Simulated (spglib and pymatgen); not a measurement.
Space group C2/c (No. 15); a = 7.164 Å, b = 11.136 Å, c = 5.147 Å, α = γ = 90.00°, β = 131.49°

| atom | site | symmetry | x | y | z |
|---|---|---|---|---|---|
| Gd | 4e | 2 | 0.0000 | 0.1289 | 0.7500 |
| Nb | 4e | 2 | 0.0000 | 0.3936 | 0.2500 |
| O | 8f | 1 | 0.2549 | 0.0318 | 0.2978 |
| O | 8f | 1 | 0.1585 | 0.2897 | 0.1615 |

Task: How many optical modes are there at Γ, of which symmetry, and which show in IR and Raman spectra?

Result: Point group 2/m, 12 atoms in the primitive cell, 36 modes. Γ = 8Ag + 10Bg + 8Au + 10Bu. Acoustic: Au + 2Bu. IR active: 7Au + 8Bu. Raman active: 8Ag + 10Bg. Silent: none. (Labels as in phonopy's character tables, standard setting.)

Coordinates from mp-19721 of the Materials Project (computed, not measured). Analysis: spglib and pymatgen, 0.01 Å.
